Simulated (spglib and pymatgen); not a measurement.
## Bi$_{2}$MoO$_{6}$ in Pca2₁

```cif
data_Bi8Mo4O24
_chemical_formula_sum 'Bi8 Mo4 O24'
_space_group_name_H-M_alt 'Pca21'
_space_group_IT_number 29
_space_group_name_Hall 'P 2c -2ac'
_cell_length_a 5.52704
_cell_length_b 16.29804
_cell_length_c 5.52813
_cell_angle_alpha 90.000
_cell_angle_beta 90.000
_cell_angle_gamma 90.000
loop_
_atom_site_label
_atom_site_type_symbol
_atom_site_symmetry_multiplicity
_atom_site_Wyckoff_symbol
_atom_site_fract_x
_atom_site_fract_y
_atom_site_fract_z
_atom_site_occupancy
Bi1 Bi 4 a 0.47590 0.57730 0.05560 1
Bi2 Bi 4 a 0.02300 0.07720 0.03960 1
Mo1 Mo 4 a 0.49290 0.24960 0.02670 1
O1 O 4 a 0.41380 0.64480 0.44700 1
O2 O 4 a 0.22400 0.27300 0.18490 1
O3 O 4 a 0.69720 0.22640 0.26100 1
O4 O 4 a 0.07730 0.14340 0.42890 1
O5 O 4 a 0.23860 0.49880 0.27530 1
O6 O 4 a 0.76180 0.00110 0.25850 1
```

### Question
How many optical modes are there at Γ, of which symmetry, and which show in IR and Raman spectra?

### Answer
Point group mm2, 36 atoms in the primitive cell, 108 modes. Γ = 27A1 + 27A2 + 27B1 + 27B2. Acoustic: A1 + B1 + B2. IR active: 26A1 + 26B1 + 26B2. Raman active: 26A1 + 27A2 + 26B1 + 26B2. Silent: none. (Labels as in phonopy's character tables, standard setting.)

### Question
Can this crystal be polar, piezoelectric or chiral, and how many independent tensor components has it?

### Answer
```
Property                                                                               Result
------------------------  -------------------------------------------------------------------
Point group                                                                               mm2
Centre of inversion                                                                        no
Chiral (Sohncke) group                                                                     no
Spontaneous polarisation                                                allowed, components z
Dielectric tensor                                       3 independent; non-zero ε11, ε22, ε33
Piezoelectric tensor                          5 independent; non-zero d15, d24, d31, d32, d33
Elastic tensor            9 independent; non-zero C11, C12, C13, C22, C23, C33, C44, C55, C66
```

(Cartesian frame: a along x, b in the xy plane; Voigt indices.)

The structure is the DFT-relaxed one (GGA, GGA+U or r2SCAN) of Materials Project entry mp-23064. Analysis: spglib and pymatgen, 0.01 Å.
